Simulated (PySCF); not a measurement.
Gas-phase reaction: 2 BI3 + 6 Cl ⇌ 3 I2 + 2 BCl3

Computed with PySCF and rigid-rotor harmonic-oscillator thermochemistry at 1 bar. † marks an energy on the PBE0/def2-TZVP geometry and frequencies; other levels use their own. MP2 and CCSD(T) freeze the core. Open shells (unrestricted): Cl (multiplicity 2); the rest are closed-shell singlets. Spin-orbit splitting is ignored; it lowers the true energy and changes the entropy of Cl. I: scalar-relativistic def2 core potential, no spin-orbit coupling. MP2 isn't extrapolated to the basis-set limit. CCSD(T) isn't extrapolated to the basis-set limit.

```json
[
 {"level": "BLYP/def2-TZVP†", "ΔH°(298 K), kJ": "-1378"},
 {"level": "CCSD(T)/def2-SVP†", "ΔH°(298 K), kJ": "-1246"},
 {"level": "CCSD(T)/def2-TZVPP†", "ΔH°(298 K), kJ": "-1289"},
 {"level": "MP2/def2-SVP†", "ΔH°(298 K), kJ": "___"},
 {"level": "MP2/def2-TZVPP†", "ΔH°(298 K), kJ": "-1340"},
 {"level": "PBE/def2-SVP", "ΔH°(298 K), kJ": "___"},
 {"level": "PBE0/def2-SVP†", "ΔH°(298 K), kJ": "___"},
 {"level": "PBE0/def2-TZVP", "ΔH°(298 K), kJ": "-1403"},
 {"level": "r2SCAN/def2-TZVP†", "ΔH°(298 K), kJ": "___"},
 {"level": "LDA/def2-TZVP†", "ΔH°(298 K), kJ": "-1671"},
 {"level": "ωB97M-V/def2-TZVP†", "ΔH°(298 K), kJ": "-1426"}
]
```

**Question.** Fill in the missing entries.

**Answer.** 
- MP2/def2-SVP†, ΔH°(298 K), kJ: -1282
- PBE/def2-SVP, ΔH°(298 K), kJ: -1456
- PBE0/def2-SVP†, ΔH°(298 K), kJ: -1394
- r2SCAN/def2-TZVP†, ΔH°(298 K), kJ: -1409
